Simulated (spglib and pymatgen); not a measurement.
Pr₂ScSi₂ structure problem

Space group P4/mbm (No. 127); a = 7.4233 Å, b = 7.4233 Å, c = 4.4806 Å, α = 90.00°, β = 90.00°, γ = 90.00°

```json
[
 {"atom": "Pr", "site": "4h", "symmetry": "m.2m", "x": "0.1776", "y": "0.3224", "z": "0.5000"},
 {"atom": "Sc", "site": "2a", "symmetry": "4/m..", "x": "0.0000", "y": "0.0000", "z": "0.0000"},
 {"atom": "Si", "site": "4g", "symmetry": "m.2m", "x": "0.3829", "y": "0.1171", "z": "0.0000"}
]
```

Which lines does a powder of this crystal give with Ag Kα radiation (λ = 0.560885 Å)?

Simulated powder pattern, Ag Kα, λ = 0.560885 Å (kinematic, ideal powder, no thermal factors, no anomalous dispersion; the 30 strongest lines at most, above 1 %, up to 2θ = 30°):

| 2θ (°) | d (Å) | I/Imax (%) | hkl |
|---|---|---|---|
| 7.18 | 4.481 | 23 | (001) |
| 8.67 | 3.712 | 14 | (200) |
| 9.44 | 3.408 | 7.4 | (111) |
| 9.69 | 3.320 | 39 | (210) |
| 11.26 | 2.858 | 53 | (201) |
| 12.07 | 2.667 | 100 | (211) |
| 12.27 | 2.625 | 9.7 | (220) |
| 13.72 | 2.347 | 23 | (310) |
| 14.38 | 2.240 | 20 | (002) |
| 16.82 | 1.918 | 5.6 | (202) |
| 17.37 | 1.857 | 17 | (212) |
| 17.92 | 1.800 | 19 | (410) |
| 18.45 | 1.750 | 8.5 | (330) |
| 18.95 | 1.704 | 5.8 | (222) |
| 19.33 | 1.671 | 28 | (411) |
| 19.82 | 1.630 | 19 | (331) |
| 19.93 | 1.621 | 16 | (312) |
| 23.05 | 1.403 | 18 | (412) |
| 23.35 | 1.386 | 6.7 | (203) |
| 23.37 | 1.385 | 8.1 | (511) |
| 23.47 | 1.379 | 8.5 | (332) |
| 23.76 | 1.362 | 15 | (213) |
| 24.58 | 1.318 | 7.1 | (521) |
| 25.45 | 1.273 | 5.3 | (530) |
| 26.48 | 1.225 | 7.5 | (531) |
| 27.20 | 1.193 | 4.8 | (601) |
| 28.24 | 1.150 | 8.7 | (413) |
| 28.59 | 1.136 | 6.2 | (333) |
| 28.60 | 1.135 | 5.7 | (621) |
| 29.35 | 1.107 | 6.6 | (532) |

Coordinates from mp-1205499 of the Materials Project (computed, not measured). Analysis: spglib and pymatgen, 0.01 Å.
